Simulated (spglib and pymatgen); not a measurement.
Space group Pm-3m (No. 221); a = 4.156 Å, b = 4.156 Å, c = 4.156 Å, α = 90.00°, β = 90.00°, γ = 90.00°

```
atom  site  symmetry       x       y       z
----  ----  --------  ------  ------  ------
Ti      3c    4/mm.m  0.0000  0.5000  0.5000
In      1a      m-3m  0.0000  0.0000  0.0000
```

In the conventional cell, repeated periodically, the Ti atom at (0.0000, 0.5000, 0.5000) of the first cell is removed; no atom relaxes.

Give the symmetry of the changed crystal and its independent sites.

Tetragonal, point group 4/mmm (order 16, from 48), Pearson symbol tP3. (No energy is implied.) Sites in one of the equivalent settings:

Space group P4/mmm (No. 123); a = 4.1562 Å, b = 4.1562 Å, c = 4.1562 Å, α = 90.00°, β = 90.00°, γ = 90.00°

```
atom  site  symmetry       x       y       z
----  ----  --------  ------  ------  ------
Ti      2e      mmm.  0.0000  0.5000  0.5000
In      1a     4/mmm  0.0000  0.0000  0.0000
```

Structure: Materials Project mp-1187665, relaxed with DFT. By spglib and pymatgen, symprec 0.01 Å.
